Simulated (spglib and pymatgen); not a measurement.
Space group Pnma (No. 62); a = 7.4545 Å, b = 10.1606 Å, c = 5.6149 Å, α = 90.00°, β = 90.00°, γ = 90.00°

```csv
atom,site,symmetry,x,y,z
Fe,8d,1,0.4025,0.0605,0.2475
H,4c,.m.,0.2384,0.2500,0.8058
P,4c,.m.,0.1617,0.2500,0.5783
O,8d,1,0.0465,0.1244,0.5587
O,4c,.m.,0.3172,0.2500,0.3914
F,8d,1,0.1526,0.0449,0.0806
```

### Question
Decompose the zone-centre vibrations into irreducible representations and say which are IR or Raman active.

### Answer
Point group mmm, 36 atoms in the primitive cell, 108 modes. Γ = 15Ag + 12B1g + 15B2g + 12B3g + 12Au + 15B1u + 12B2u + 15B3u. Acoustic: B1u + B2u + B3u. IR active: 14B1u + 11B2u + 14B3u. Raman active: 15Ag + 12B1g + 15B2g + 12B3g. Silent: 12Au. (Labels as in phonopy's character tables, standard setting.)

Coordinates from mp-1202411 of the Materials Project (computed, not measured). (spglib and pymatgen; tolerance 0.01 Å.)
